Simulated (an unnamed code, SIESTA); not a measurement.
# RuPt (P1, 2 atoms in the cell) computed with different codes at matched settings

Self-consistent single point.

```
RuPt
1.0
    2.74633     0.00000     0.00000
    0.00000     2.74633     0.00000
    0.00000     0.00000     3.91487
Ru Pt
1 1
Direct
  0.97906   0.00229   0.00204
  0.52094   0.49772   0.49796
```

Shared settings, as the unnamed code writes them: kpoints.mp_grid.grid = 9 9 6; magnetization.spin_orbit = true; scf.occupations.method = fermi_dirac; scf.occupations.width = 0.1 eV. Potentials and cutoffs stand in the table.

```tsv
code	model	pressure (GPa)	largest force (eV/Å)	cutoff
unnamed code	PBEsol with spin-orbit coupling, PAW files made with PBE	-11.09	0.616	default
SIESTA	GGA PBEsol with spin-orbit coupling, numerical atomic orbitals DZP, PseudoDojo PBEsol fully relativistic norm-conserving potentials (rewritten from UPF to PSML)	–	0.822	grid 300 Ry
```

A dash marks a value that a program does not give, or that is left out as unsure.

The spread over the programs that give each value: largest force within 0.206 eV/Å.

SIESTA uses small atom-centred bases, whose incompleteness enters pressures, forces and empty levels differently from a plane-wave cutoff.

The starting cell comes from a database of computed structures (which also holds hypothetical and non-ambient phases and stackings), without a prior relaxation at this level. Its atoms were displaced at random from the sites of space group no. 123.

Keys are those of the unnamed code.
